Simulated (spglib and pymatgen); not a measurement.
Mg₈BPt₄ in Fd-3m

Space group Fd-3m, origin choice 1 (No. 227); a = 12.245 Å, b = 12.245 Å, c = 12.245 Å, α = 90.00°, β = 90.00°, γ = 90.00°

| atom | site | symmetry | x | y | z |
|---|---|---|---|---|---|
| Mg | 48f | 2.mm | 0.0000 | 0.0000 | 0.3000 |
| Mg | 16c | .-3m | 0.1250 | 0.1250 | 0.1250 |
| B | 8a | -43m | 0.0000 | 0.0000 | 0.0000 |
| Pt | 32e | .3m | 0.3492 | 0.3492 | 0.3492 |

Task: Do the factor-group analysis of the Γ-point phonons.

Result: Point group m-3m, 26 atoms in the primitive cell, 78 modes. Γ = 2A1g + 2Eg + 3T1g + 6T2g + 3A2u + 3Eu + 8T1u + 4T2u. Acoustic: T1u. IR active: 7T1u. Raman active: 2A1g + 2Eg + 6T2g. Silent: 3T1g + 3A2u + 3Eu + 4T2u. (Labels as in phonopy's character tables, standard setting.)

Coordinates from mp-568681 of the Materials Project (computed, not measured). (spglib and pymatgen; tolerance 0.01 Å.)
